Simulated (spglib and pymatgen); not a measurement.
```cif
data_Ga18Pt4Y6
_chemical_formula_sum 'Y6 Ga18 Pt4'
_space_group_name_H-M_alt 'Immm'
_space_group_IT_number 71
_space_group_name_Hall '-I 2 2'
_cell_length_a 4.28240
_cell_length_b 9.71243
_cell_length_c 12.55360
_cell_angle_alpha 90.000
_cell_angle_beta 90.000
_cell_angle_gamma 90.000
loop_
_atom_site_label
_atom_site_type_symbol
_atom_site_symmetry_multiplicity
_atom_site_Wyckoff_symbol
_atom_site_fract_x
_atom_site_fract_y
_atom_site_fract_z
_atom_site_occupancy
Y1 Y 2 a 0.00000 0.00000 0.00000 1
Y2 Y 4 i 0.00000 0.00000 0.30456 1
Ga1 Ga 2 d 0.00000 0.50000 0.00000 1
Ga2 Ga 8 l 0.00000 0.36903 0.34351 1
Ga3 Ga 8 l 0.00000 0.28218 0.13815 1
Pt1 Pt 4 h 0.00000 0.19332 0.50000 1
```

Task: How many optical modes are there at Γ, of which symmetry, and which show in IR and Raman spectra?

Result: Point group mmm, 14 atoms in the primitive cell, 42 modes. Γ = 6Ag + 3B1g + 3B2g + 6B3g + 2Au + 8B1u + 8B2u + 6B3u. Acoustic: B1u + B2u + B3u. IR active: 7B1u + 7B2u + 5B3u. Raman active: 6Ag + 3B1g + 3B2g + 6B3g. Silent: 2Au. (Labels as in phonopy's character tables, standard setting.)

Coordinates from mp-1104240 of the Materials Project (computed, not measured). (spglib and pymatgen; tolerance 0.01 Å.)
